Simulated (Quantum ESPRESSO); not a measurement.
# Projected density of states of magnetic LiMnSe2

Wanted: the exchange-split electronic structure of LiMnSe2.

Main program and level: Quantum ESPRESSO 7.5; LDA with U = 3.2 eV on Mn d (ortho-atomic projectors); plane waves with GBRV 1.5 LDA potentials, no spin-orbit coupling.

## 1. The structure

The structure is trigonal, space group P3m1 (No. 156). Conventional cell: a = 3.993 Å, b = 3.993 Å, c = 6.571 Å, α = 90.00°, β = 90.00°, γ = 120.00°. Nearest to Li lie 6 Se at 2.56 to 3.16 Å. Nearest to Mn lie 4 Se at 2.31 to 2.51 Å. Nearest to Se lie 1 Mn at 2.31 Å and 3 Li at 2.56 Å. Nearest to Se lie 3 Mn at 2.51 Å and 3 Li at 3.16 Å. Farther neighbours and most contacts between anions are not listed.

The cell comes from Materials Project 2023-11-01, a database of computed structures, and need not be the stable phase.

## 2. Ground-state run

This state came out lowest in a comparison of starts that is told elsewhere.

pw.in

```
&CONTROL
  calculation = 'scf'
  prefix = 'pwscf'
  outdir = './tmp'
  pseudo_dir = './pseudo'
  disk_io = 'low'
/
&SYSTEM
  ibrav = 0
  celldm(1) = 8
  nat = 4
  ntyp = 3
  ecutwfc = 40
  ecutrho = 280
  nbnd = 29
  occupations = 'smearing'
  smearing = 'fd'
  degauss = 0.00367493
  nspin = 2
  starting_magnetization(1) = 0
  starting_magnetization(2) = 0.3
  starting_magnetization(3) = 0
/
&ELECTRONS
  conv_thr = 8d-09
  electron_maxstep = 150
  mixing_beta = 0.3
/
ATOMIC_SPECIES
Li      6.9400 li_lda_v1.4.uspp.F.UPF
Mn     54.9380 mn_lda_v1.5.uspp.F.UPF
Se     78.9710 se_lda_v1.uspp.F.UPF
CELL_PARAMETERS alat
   0.9433092554632    0.0000000000000    0.0000000000000
  -0.4716546277316    0.8169297788492    0.0000000000000
   0.0000000000000    0.0000000000000    1.5522189128257
ATOMIC_POSITIONS crystal
Li      0.0000000000    0.0000000000    0.8227000000
Mn      0.3333333300    0.6666666700    0.3416460000
Se      0.3333333300    0.6666666700    0.9905950000
Se      0.6666666700    0.3333333300    0.4932590000
K_POINTS automatic
6 6 6 0 0 0
HUBBARD {ortho-atomic}
U Mn-3d 3.2000
```

On the command line:

```
$ OMP_NUM_THREADS=1 mpirun -n 2 pw.x -nk 2 -in pw.in > pw.out
```

The log of the run:

```text
Program PWSCF v.7.5 starts

     Message from routine setup:
     using ibrav=0 with symmetry is DISCOURAGED, use correct ibrav instead

     K-points division:     npool     =       2
     Subspace diagonalization in iterative solution of the eigenvalue problem:

     bravais-lattice index     =            0
     lattice parameter (alat)  =       8.0000  a.u.
     unit-cell volume          =     612.4375 (a.u.)^3
     number of atoms/cell      =            4
     number of atomic types    =            3
     number of electrons       =        30.00
     number of Kohn-Sham states=           29
     kinetic-energy cutoff     =      40.0000  Ry
     charge density cutoff     =     280.0000  Ry
     scf convergence threshold =      8.0E-09
     mixing beta               =       0.3000
     number of iterations used =            8  plain     mixing
     Exchange-correlation= SLA  PZ   NOGX NOGC
                           (   1   1   0   0   0   0   0)
     Hubbard projectors: ortho-atomic
     Hubbard parameters of DFT+U (Dudarev formulation) in eV:
     U(Mn-3d) =  3.2000

     Internal variables: lda_plus_u =T, lda_plus_u_kind = 0

     Internal variables: orbital_resolved =F, hub_pot_fix =F, apply_U = F

     celldm(1)=   8.000000  celldm(2)=   0.000000  celldm(3)=   0.000000
     celldm(4)=   0.000000  celldm(5)=   0.000000  celldm(6)=   0.000000

     crystal axes: (cart. coord. in units of alat)
               a(1) = (   0.943309   0.000000   0.000000 )
               a(2) = (  -0.471655   0.816930   0.000000 )
               a(3) = (   0.000000   0.000000   1.552219 )

     reciprocal axes: (cart. coord. in units 2 pi/alat)
               b(1) = (  1.060098  0.612048 -0.000000 )
               b(2) = (  0.000000  1.224095  0.000000 )
               b(3) = (  0.000000 -0.000000  0.644239 )

     PseudoPot. # 1 for Li read from file:
     li_lda_v1.4.uspp.F.UPF
     Pseudo is Ultrasoft, Zval =  3.0

     PseudoPot. # 2 for Mn read from file:
     mn_lda_v1.5.uspp.F.UPF
     Pseudo is Ultrasoft + core correction, Zval = 15.0

     PseudoPot. # 3 for Se read from file:
     se_lda_v1.uspp.F.UPF
     Pseudo is Ultrasoft + core correction, Zval =  6.0

     atomic species   valence    mass     pseudopotential
     Li                3.00     6.94000     Li( 1.00)
     Mn               15.00    54.93800     Mn( 1.00)
     Se                6.00    78.97100     Se( 1.00)

     Starting magnetic structure
     atomic species   magnetization
     Li              0.000
     Mn              0.300
     Se              0.000

      6 Sym. Ops. (no inversion) found

   Cartesian axes

     site n.     atom                  positions (alat units)
         1        Li     tau(   1) = (   0.0000000   0.0000000   1.2770105  )
         2        Mn     tau(   2) = (  -0.0000000   0.5446199   0.5303094  )
         3        Se     tau(   3) = (  -0.0000000   0.5446199   1.5376203  )
         4        Se     tau(   4) = (   0.4716546   0.2723099   0.7656459  )

     number of k points=    34  Fermi-Dirac smearing, width (Ry)=  0.0037
                       cart. coord. in units 2pi/alat
        k(    1) = (   0.0000000   0.0000000   0.0000000), wk =   0.0046296
        k(    2) = (   0.0000000   0.0000000   0.1073732), wk =   0.0092593
        k(    3) = (   0.0000000   0.0000000   0.2147463), wk =   0.0092593
        k(    4) = (   0.0000000   0.0000000  -0.3221195), wk =   0.0046296
        k(    5) = (   0.0000000   0.2040159   0.0000000), wk =   0.0277778
        [... 29 further k-points ...]

     Dense  grid:    48373 G-vectors     FFT dimensions: (  45,  45,  72)

     Smooth grid:    20929 G-vectors     FFT dimensions: (  32,  32,  50)

     Check: negative core charge=   -0.000016
     Generating pointlists ...
     new r_m :   0.2491 (alat units)  1.9924 (a.u.) for type    1
     new r_m :   0.2248 (alat units)  1.7982 (a.u.) for type    2
     new r_m :   0.2248 (alat units)  1.7982 (a.u.) for type    3

     Initial potential from superposition of free atoms

     starting charge      29.0491, renormalised to      30.0000

     STARTING HUBBARD OCCUPATIONS:

     =================== HUBBARD OCCUPATIONS ===================
     ------------------------ ATOM    2 ------------------------
     Tr[ns(  2)] (up, down, total) =   5.00000  0.00000  5.00000
     Atomic magnetic moment for atom   2 =   5.00000
     [... lines left out ...]
     Number of occupied Hubbard levels =    5.0000

     Atomic wfc used for Hubbard projectors are orthogonalized

     Starting wfcs are   26 randomized atomic wfcs +    3 random wfcs

     Self-consistent Calculation

     iteration #  1     ecut=    40.00 Ry     beta= 0.30
     Davidson diagonalization with overlap
     ethr =  1.00E-02,  avg # of iterations =  6.5

     =================== HUBBARD OCCUPATIONS ===================
     ------------------------ ATOM    2 ------------------------
     Tr[ns(  2)] (up, down, total) =   3.87667  0.15248  4.02915
     Atomic magnetic moment for atom   2 =   3.72419
     [... lines left out ...]
     Number of occupied Hubbard levels =    4.0291

     total energy              =    -310.97651352 Ry
     estimated scf accuracy    <       3.18658552 Ry

     total magnetization       =     4.00 Bohr mag/cell
     absolute magnetization    =     4.15 Bohr mag/cell

     iteration #  2     ecut=    40.00 Ry     beta= 0.30
     Davidson diagonalization with overlap
     ethr =  1.00E-02,  avg # of iterations =  2.2

     total energy              =    -310.81832394 Ry
     estimated scf accuracy    <       7.32954944 Ry

     total magnetization       =     2.42 Bohr mag/cell
     absolute magnetization    =     2.49 Bohr mag/cell

     [... further iterations left out ...]

     iteration # 13     ecut=    40.00 Ry     beta= 0.30
     Davidson diagonalization with overlap
     ethr =  2.04E-09,  avg # of iterations =  2.2

     negative rho (up, down):  0.000E+00 8.238E-05

     total energy              =    -311.89065987 Ry
     estimated scf accuracy    <       0.00000007 Ry

     total magnetization       =     4.01 Bohr mag/cell
     absolute magnetization    =     4.99 Bohr mag/cell

     iteration # 14     ecut=    40.00 Ry     beta= 0.30
     Davidson diagonalization with overlap
     ethr =  2.35E-10,  avg # of iterations =  3.5

     negative rho (up, down):  0.000E+00 8.236E-05

     Magnetic moment per site  (integrated on atomic sphere of radius R)
     atom   1 (R=0.249)  charge=  2.3071  magn= -0.0035
     atom   2 (R=0.225)  charge= 12.7441  magn=  3.9608
     atom   3 (R=0.225)  charge=  3.2057  magn= -0.2014
     atom   4 (R=0.225)  charge=  3.2090  magn= -0.0891

     End of self-consistent calculation

     =================== HUBBARD OCCUPATIONS ===================
     ------------------------ ATOM    2 ------------------------
     Tr[ns(  2)] (up, down, total) =   4.84777  0.48121  5.32898
     Atomic magnetic moment for atom   2 =   4.36656
     [... lines left out ...]
     Number of occupied Hubbard levels =    5.3290

     [... lines left out ...]
     the Fermi energy is     4.2578 ev

!    total energy              =    -311.89065990 Ry
     estimated scf accuracy    <          2.2E-09 Ry
     smearing contrib. (-TS)   =      -0.00137273 Ry
     internal energy E=F+TS    =    -311.88928717 Ry

     The total energy is F=E-TS. E is the sum of the following terms:
     one-electron contribution =    -202.26806848 Ry
     hartree contribution      =     107.18225654 Ry
     xc contribution           =     -88.08740631 Ry
     ewald contribution        =    -128.78330127 Ry
     Hubbard energy            =       0.06723235 Ry

     total magnetization       =     4.01 Bohr mag/cell
     absolute magnetization    =     4.99 Bohr mag/cell

     convergence has been achieved in  14 iterations

=------------------------------------------------------------------------------=
   JOB DONE.
=------------------------------------------------------------------------------=
```

Run time: 58 s. Hardware: 2 MPI ranks of Arm Neoverse V1, shared host; peak memory 0.42 GiB.

Spin moment in the atom's sphere by atom:

```csv
atom,spin moment in the atom's sphere (μB)
Li1,0.00
Mn2,3.96
Se3,-0.20
Se4,-0.09
```

Numbers from this step:

```yaml
smearing_term_ts: 0.01868 eV
magnetization: 4.01 μB
absolute_magnetization: 4.989 μB
final_state: ferromagnetic
```

## 3. Post-processing

projwfc.in

```
&PROJWFC
  prefix = 'pwscf'
  outdir = './tmp'
  filpdos = 'pdos'
  ngauss = 0
  degauss = 0.01
  DeltaE = 0.05
  Emin = -4.74
  Emax = 9.26
/
```

On the command line:

```
$ OMP_NUM_THREADS=1 mpirun -n 2 projwfc.x -nk 2 -in projwfc.in > projwfc.out
```

The log of the run:

```text
[banner, memory and clock lines left out]
Program PROJWFC v.7.5 starts

     [... lines left out ...]
     IMPORTANT: XC functional enforced from input :
     Exchange-correlation= PZ
                           (   1   1   0   0   0   0   0)
     Any further DFT definition will be discarded
     Please, verify this is what you really want

     G-vector sticks info

     Check: negative core charge=   -0.000016

     negative rho (up, down):  0.000E+00 8.236E-05

     Gaussian broadening (read from input): ngauss,degauss=   0    0.010000

     Calling projwave ....

  Problem Sizes
  natomwfc =           26
  nbnd     =           29
  nkstot   =           68
  npwx     =         2635
  nkb      =           63

     Atomic states used for projection
     (read from pseudopotential files):

     state #   1: atom   1 (Li ), wfc  1 (l=0 m= 1)
     state #   2: atom   1 (Li ), wfc  2 (l=0 m= 1)
     state #   3: atom   1 (Li ), wfc  3 (l=1 m= 1)
     state #   4: atom   1 (Li ), wfc  3 (l=1 m= 2)
     state #   5: atom   1 (Li ), wfc  3 (l=1 m= 3)
     state #   6: atom   2 (Mn ), wfc  1 (l=0 m= 1)
     state #   7: atom   2 (Mn ), wfc  2 (l=1 m= 1)
     state #   8: atom   2 (Mn ), wfc  2 (l=1 m= 2)
     state #   9: atom   2 (Mn ), wfc  2 (l=1 m= 3)
     state #  10: atom   2 (Mn ), wfc  3 (l=0 m= 1)
     state #  11: atom   2 (Mn ), wfc  4 (l=2 m= 1)
     state #  12: atom   2 (Mn ), wfc  4 (l=2 m= 2)
     state #  13: atom   2 (Mn ), wfc  4 (l=2 m= 3)
     state #  14: atom   2 (Mn ), wfc  4 (l=2 m= 4)
     state #  15: atom   2 (Mn ), wfc  4 (l=2 m= 5)
     state #  16: atom   2 (Mn ), wfc  5 (l=1 m= 1)
     state #  17: atom   2 (Mn ), wfc  5 (l=1 m= 2)
     state #  18: atom   2 (Mn ), wfc  5 (l=1 m= 3)
     state #  19: atom   3 (Se ), wfc  1 (l=0 m= 1)
     state #  20: atom   3 (Se ), wfc  2 (l=1 m= 1)
     state #  21: atom   3 (Se ), wfc  2 (l=1 m= 2)
     state #  22: atom   3 (Se ), wfc  2 (l=1 m= 3)
     state #  23: atom   4 (Se ), wfc  1 (l=0 m= 1)
     state #  24: atom   4 (Se ), wfc  2 (l=1 m= 1)
     state #  25: atom   4 (Se ), wfc  2 (l=1 m= 2)
     state #  26: atom   4 (Se ), wfc  2 (l=1 m= 3)

 [... projections of the bands left out ...]

Lowdin Charges:

     Atom #   1: total charge =   3.2560, s =  2.3096, p =  0.9464, d =  0.0000,
                 spin up      =   1.6376, s =  1.1629,
                 spin up      =   1.6376, p =  0.4747, pz=  0.1409, px=  0.1669, py=  0.1669,
                 spin up      =   1.6376, d =  0.0000, dz2=  0.0000, dxz=  0.0000, dyz=  0.0000, dx2-y2=  0.0000, dxy=  0.0000,
                 spin down    =   1.6184, s =  1.1467,
                 spin down    =   1.6184, p =  0.4717, pz=  0.1378, px=  0.1669, py=  0.1669,
                 spin down    =   1.6184, d =  0.0000, dz2=  0.0000, dxz=  0.0000, dyz=  0.0000, dx2-y2=  0.0000, dxy=  0.0000,
                 polarization =   0.0192, s =  0.0162, p =  0.0030, d =  0.0000,
     Atom #   2: total charge =  15.1213, s =  2.5640, p =  7.2283, d =  5.3290,
                 spin up      =   9.8482, s =  1.3156,
                 spin up      =   9.8482, p =  3.6849, pz=  1.2459, px=  1.2195, py=  1.2195,
                 spin up      =   9.8482, d =  4.8478, dz2=  0.9492, dxz=  0.9710, dyz=  0.9710, dx2-y2=  0.9783, dxy=  0.9783,
                 spin down    =   5.2731, s =  1.2484,
                 spin down    =   5.2731, p =  3.5435, pz=  1.1889, px=  1.1773, py=  1.1773,
                 spin down    =   5.2731, d =  0.4812, dz2=  0.1528, dxz=  0.0952, dyz=  0.0952, dx2-y2=  0.0691, dxy=  0.0691,
                 polarization =   4.5751, s =  0.0671, p =  0.1414, d =  4.3666,
     Atom #   3: total charge =   5.7727, s =  1.5358, p =  4.2369, d =  0.0000,
                 spin up      =   2.6858, s =  0.7677,
                 spin up      =   2.6858, p =  1.9181, pz=  0.6514, px=  0.6334, py=  0.6334,
                 spin up      =   2.6858, d =  0.0000, dz2=  0.0000, dxz=  0.0000, dyz=  0.0000, dx2-y2=  0.0000, dxy=  0.0000,
                 spin down    =   3.0869, s =  0.7681,
                 spin down    =   3.0869, p =  2.3188, pz=  0.7307, px=  0.7941, py=  0.7941,
                 spin down    =   3.0869, d =  0.0000, dz2=  0.0000, dxz=  0.0000, dyz=  0.0000, dx2-y2=  0.0000, dxy=  0.0000,
                 polarization =  -0.4010, s = -0.0004, p = -0.4007, d =  0.0000,
     Atom #   4: total charge =   5.8111, s =  1.5694, p =  4.2417, d =  0.0000,
                 spin up      =   2.8106, s =  0.7900,
                 spin up      =   2.8106, p =  2.0206, pz=  0.6931, px=  0.6638, py=  0.6638,
                 spin up      =   2.8106, d =  0.0000, dz2=  0.0000, dxz=  0.0000, dyz=  0.0000, dx2-y2=  0.0000, dxy=  0.0000,
                 spin down    =   3.0005, s =  0.7794,
                 spin down    =   3.0005, p =  2.2211, pz=  0.7702, px=  0.7254, py=  0.7254,
                 spin down    =   3.0005, d =  0.0000, dz2=  0.0000, dxz=  0.0000, dyz=  0.0000, dx2-y2=  0.0000, dxy=  0.0000,
                 polarization =  -0.1899, s =  0.0105, p = -0.2005, d =  0.0000,
     Spilling Parameter:   0.0013
```

Wall time 1.9 s (2 MPI ranks); peak memory 0.12 GiB; 4 s of CPU time.

The density of states has structure finer than the step of the table below, so its rows give means over 0.5 eV, whole bins alone (the curve runs from -9.00 to 5.05 eV). Peaks (eV: height): up -4.55: 4.53, -4.15: 5.71, -0.10: 2.53, 4.85: 1.62; down -1.75: 2.84, -0.75: 2.34, 2.65: 5.04, 3.35: 2.87; Li1 p up -4.45: 0.0921, -1.35: 0.132, 4.25: 0.12, 4.85: 0.393; Li1 p down -2.80: 0.189, -2.10: 0.107, -0.70: 0.12, 4.95: 0.199; Mn2 d up -4.55: 3.45, -4.10: 5.07.

Gaussian broadening of 0.136 eV on the SCF mesh. The density of states by energy, zero at the Fermi level; means over each step; 7 of 10 lines; values in states/eV/cell:

```csv
energy (eV),up,down,Li1 p up,Li1 p down,Mn2 d up,Mn2 d down,Se3 p up
-6.0,0,0,0,0,0,0,0
-5.5,0.00130,0,2.4e-5,0,6.9e-4,0,3.4e-5
-5.0,2.04,0,0.0271,0,1.31,0,0.0411
-4.5,3.99,0.0175,0.0627,0.00103,3.07,2.2e-4,0.217
-4.0,4.00,0.705,0.0286,0.0345,3.49,0.0140,0.204
-3.5,1.05,1.06,0.0259,0.0467,0.457,0.0318,0.112
-3.0,0.777,1.16,0.0247,0.0974,0.178,0.0539,0.153
-2.5,0.849,1.87,0.0393,0.117,0.131,0.123,0.229
-2.0,1.23,2.14,0.0785,0.0919,0.200,0.209,0.339
-1.5,1.36,2.09,0.101,0.0771,0.192,0.244,0.551
-1.0,1.71,1.68,0.0766,0.0727,0.210,0.151,0.619
-0.5,1.81,1.08,0.0924,0.0558,0.208,0.0708,0.777
0.0,2.07,0.202,0.0949,0.00687,0.209,0.0143,1.01
0.5,0.948,7.2e-6,0.0361,0,0.105,0,0.471
1.0,0.177,0,0.00402,0,0.0203,0,0.0812
1.5,6.3e-6,0.00354,0,5.3e-5,0,0.00263,0
2.0,9.6e-6,1.41,0,0.0231,0,1.08,0
2.5,0.0103,3.40,8.0e-4,0.0702,0,2.87,1.0e-4
3.0,0.0201,2.82,0.00225,0.0558,1.0e-4,2.34,0.00121
3.5,0.0791,2.10,0.0128,0.0489,4.7e-4,1.67,0.00358
4.0,0.590,0.337,0.0971,0.00994,0.00454,0.225,0.0185
4.5,0.593,0.372,0.131,0.0615,0.00457,0.0458,0.0193
```

## 4. Outcome

| Item | Value |
| --- | --- |
| state | ferromagnetic |
| largest moment in a sphere | 3.96 μB |

The most distinct maxima of the density of states (up) lie at -4.55, -4.15, -3.35, -0.10 and 4.85 eV, the highest at -4.15 eV. These are Kohn–Sham states without spin–orbit coupling, on the mesh of the self-consistent run.

[Logs and program files are shortened in this print: banners, set-up blocks, solver, clock and traceback lines can be left out without a mark of their own.]

[Logs are printed without paths, hosts, clocks, repeated set-up lines and the standing remarks that a program may print on its own settings, such as how far it seeks lower states.]

[Hosts, paths, dates, database ids (printed as entryN), source tags and the programs' standing remarks are cut or masked in the printed files.]

[Where a cell is said to come from a database of computed structures, the database is the Materials Project.]
